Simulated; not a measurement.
**Input and output of a self-consistent single point for K2CuBiCl6 (Fm-3m, 10 atoms in the cell) (unnamed code)**

Computed with HSE06, default PAW files made with PBE (plane waves; the unnamed code).

Input:

Input for the unnamed code:
```yaml
# K2CuBiCl6
crystal:
  lattice:
    - [0.000000, 5.284389, 5.284389]
    - [5.284389, 0.000000, 5.284389]
    - [5.284389, 5.284389, 0.000000]
  atoms:
    - { symbol: K, position: [0.750000, 0.750000, 0.750000] }
    - { symbol: K, position: [0.250000, 0.250000, 0.250000] }
    - { symbol: Cu, position: [0.500000, 0.500000, 0.500000] }
    - { symbol: Bi, position: [0.000000, 0.000000, 0.000000] }
    - { symbol: Cl, position: [0.739420, 0.260580, 0.260580] }
    - { symbol: Cl, position: [0.260580, 0.739420, 0.739420] }
    - { symbol: Cl, position: [0.260580, 0.739420, 0.260580] }
    - { symbol: Cl, position: [0.739420, 0.260580, 0.739420] }
    - { symbol: Cl, position: [0.260580, 0.260580, 0.739420] }
    - { symbol: Cl, position: [0.739420, 0.739420, 0.260580] }
basis:
  ecutwfc: 30.9 Ry
kpoints:
  mp_grid: { grid: [3, 3, 3] }
hamiltonian:
  xc: hse06
  pseudopotentials: { kind: paw }
scf:
  occupations: { method: fixed }
output:
  forces: true
  eigenvalues: true
  stress: true
```

Log, with long lists cut:

```
WARN output.stress: scf.convergence.dr2_threshold = 1e-7 eV (the SCF's general default) is looser than the 1e-9 eV advised for a printed stress (1e-10 eV for …
WARN output.stress: scf.exx.energy_threshold = 1e-6 eV is looser than the 1e-7 eV advised for a stress under a hybrid functional (1e-8 eV for each atom of the …
WARN dft: RAYON_NUM_THREADS=1 ignored (pool sized by the plan → 1); use --threads N
Pseudopotentials: kind: paw
Pseudopotential: K, paw, valence charge 9
Pseudopotential: Cu, paw, valence charge 19
Pseudopotential: Bi, paw, valence charge 15
Pseudopotential: Cl, paw, valence charge 7
davidson cushion auto → on  (no smearing: the cushion is to keep the highest requested band from converging to the state above it …
Crystal: 10 atoms, lattice volume = 295.131 Å³
Basis set: ecut = 420.4159175005146 eV, 5817 PW (Γ), exchange–correlation on 100×100×100 points (8 copies of the dense FFT grid, shifted against one another)
Bands: 57, of which v1, the nominal top of the filled ones, is band 47 counted from 1 (46 counted from 0)
Symmetry: 48 space group operations
Space group: Fm-3m (ITA 225), of the structure as read, at distance tolerance 6.7e-5 Å
k-points: 4 of 27
PAW frozen core: K, regenerated for the run's functional, and the local potential with it
PAW frozen core: Cu, regenerated for the run's functional, and the local potential with it
PAW frozen core: Bi, regenerated for the run's functional, and the local potential with it
PAW frozen core: Cl, regenerated for the run's functional, and the local potential with it
Initial density: superposition of atomic densities (neutral atoms: chi_scale 0, normalization atom), corrected by the library's trained network
Initial wavefunctions: pseudopotential atomic-orbital guess
Eigensolver: davidson
Functional: x = pbe(κ = 0.804, μ = 0.2195149727645171), c = pbe(β = 0.06672455060314922), warm-up for x = pbe(κ = 0.804, μ = 0.2195149727645171) + 0.25 (exact − pbe) at short range (hse, ω = 0.20786987370883472 Å⁻¹), c = pbe(β = [...]
   [... inner SCF lines left out ...]
SCF 1 stopped early in 4 iterations: F = -28586.746101 eV  dr2 = 5.89e-5
Functional: x = pbe(κ = 0.804, μ = 0.2195149727645171) + 0.25 (exact − pbe) at short range (hse, ω = 0.20786987370883472 Å⁻¹), c = pbe(β = 0.06672455060314922); HSE06 as pw.x's `hse` composes it (authors' and Libxc's form: `xc: wpbeh`)
Exchange kernel: α = 0.2500, screened, ω = 0.2079 Å⁻¹, Wigner–Seitz truncation, v(0) = 1046.1707 eV·Å³, q-mesh 3×3×3, nearest image of the exchange supercell L = 22.42 Å, pair-density grid 30×30×30, without the augmentation charges, whose exchange [...]
SCF 2 stopped early in 9 iterations: F = -28595.634809 eV  dr2 = 9.85e-7
hybrid outer 1: dexx = +3.738e-2 eV, tail = 1.32e-4 eV
Exchange kernel: α = 0.2500, screened, ω = 0.2079 Å⁻¹, Wigner–Seitz truncation, v(0) = 1046.1707 eV·Å³, q-mesh 3×3×3, nearest image of the exchange supercell L = 22.42 Å, pair-density grid 30×30×30, without the augmentation charges, whose exchange [...]
SCF 3 converged in 5 iterations: F = -28595.634030 eV  dr2 = 3.95e-9
hybrid outer 2: dexx = +1.748e-6 eV, tail = 8.53e-8 eV, Δε = 4.36e-3 eV (about 1.41e-4 eV left of the loop's levels), ΔF = 5.67e-3 eV/Å (tail 8.35e-4)
Exchange kernel: α = 0.2500, screened, ω = 0.2079 Å⁻¹, Wigner–Seitz truncation, v(0) = 1046.1707 eV·Å³, q-mesh 3×3×3, nearest image of the exchange supercell L = 22.42 Å, pair-density grid 30×30×30, without the augmentation charges, whose exchange [...]
SCF 4 converged in 2 iterations: F = -28595.634030 eV  dr2 = 2.17e-9
hybrid outer 3: dexx = +1.478e-9 eV, tail = 5.11e-9 eV, Δε = 4.12e-4 eV (about 1.62e-4 eV left of the loop's levels), ΔF = 7.25e-5 eV/Å (tail 2.73e-4)
the search or the solves at the SCF's close seem to have found levels that the self-consistency loop had missed (the run counts 1) …
hybrid SCF converged: 3 outer / 16 inner (+4 warm-up), last move |dexx| = 1.48e-9 eV, tail = 5.11e-9 eV
Stability not checked (fock_operator)
Free energy (F): -28595.634030 eV
Frozen-core exchange: fock
Harris-Foulkes:  -28595.634030 eV  (|F-HF|=1.92e-9)
Internal energy: -28595.634030 eV  (E = F + TS)
E sigma→0 (E₀):  -28595.634030 eV
Fermi energy:    2.984118 eV
--- Per-component energies (eV) ---
  E_band       = -1270.733759
  E_kinetic    = 2069.836670
  E_local      = -11672.108250  (includes V_loc(G=0)·N_el)
  E_nonlocal   = 1180.980480
  E_hartree    = 4742.935888
  E_xc         = -922.543514
  E_vxc        = -1048.123404  (∫ρ·V_xc dr)
  E_exx        = -283.913559  (= α·E_x^exact, valence–valence)
  E_paw        = -17824.599960  (= ΣΔE_a)
  E_vpaw       = -719.368504  (= ΣTr[D̂ρ^β])
  E_aug_tail   = 0.000399  (compensation charges beyond the density's cutoff)
  E_ewald      = -5885.199217
  E_core_change = -1.022969  (= ΣΔE_core)
  E_smearing   = -0.000000  (= −TS)
  E_closure    = 0.000001  (closes the sum)
  Σ components = -28595.634030   (vs F -28595.634030, Δ=0.00e0)
--- Forces (eV/Å), atoms counted from 1 ---
  atom   1  K     -0.00000000    -0.00000000    -0.00000000
  atom   2  K     -0.00000000     0.00000000     0.00000000
  atom   3  Cu     0.00000000     0.00000000     0.00000000
  atom   4  Bi    -0.00000000     0.00000000    -0.00000000
  atom   5  Cl    -0.37352392     0.00000000    -0.00000000
  atom   6  Cl     0.37352392     0.00000000    -0.00000000
  atom   7  Cl     0.00000000    -0.37352392    -0.00000000
  atom   8  Cl     0.00000000     0.37352392     0.00000000
  atom   9  Cl     0.00000000     0.00000000    -0.37352392
  atom  10  Cl    -0.00000000     0.00000000     0.37352392
  max |Σ_I F_I| component: 2.22e-16 eV/Å
--- Stress (GPa, compression-positive) ---
       -1.409232      -0.000000       0.000000
       -0.000000      -1.409232       0.000000
       -0.000000       0.000000      -1.409232
  P = ⅓ Tr σ = -1.4092 GPa (-14.092 kbar)
  The stress holds the Pulay correction. Without it, at fixed plane waves, as pw.x and ABINIT print it: P = -1.4371 GPa
--- Band table (eV) ---
  k-point 0: bands = ["-112.3404", "-68.2283", "-68.2283", "-68.2283", "-29.2651", "-29.2644", "-22.2168", "-22.2168", "-22.1674", "-22.1674", "-22.1674", "-13.6886", "-12.9767", "-12.9767", "-12.9767", "-12.7043", "-12.7043", "-11.3815", [...]
  k-point 1: bands = ["-112.3404", "-68.2283", "-68.2283", "-68.2283", "-29.2649", "-29.2645", "-22.2168", "-22.2168", "-22.1674", "-22.1674", "-22.1674", "-13.5617", "-13.1643", "-12.9197", "-12.9197", "-12.7729", "-12.7729", "-11.3750", [...]
  k-point 2: bands = ["-112.3404", "-68.2283", "-68.2283", "-68.2283", "-29.2649", "-29.2645", "-22.2168", "-22.2167", "-22.1674", "-22.1674", "-22.1674", "-13.5361", "-13.0345", "-12.9910", "-12.9910", "-12.8849", "-12.7008", "-11.3718", [...]
  k-point 3: bands = ["-112.3404", "-68.2283", "-68.2283", "-68.2283", "-29.2647", "-29.2647", "-22.2168", "-22.2168", "-22.1674", "-22.1674", "-22.1674", "-13.4451", "-13.2093", "-12.9911", "-12.9310", "-12.8209", "-12.7668", "-11.3733", [...]
```

The run converged, with 20 iterations in all over 4 SCF loops.

The starting cell comes from a database of computed structures (which also holds hypothetical and non-ambient phases and stackings), without a prior relaxation at this level. Its lattice was rescaled by a random factor within 2.5 % of one. Spin-orbit coupling is off. The unnamed code's pressure includes its estimate of the finite-basis (Pulay) stress. Another mesh or the band path of this cell gives a smaller gap, so this value is not converged in the mesh.

Cost on one core of a shared machine: roughly 3 min.
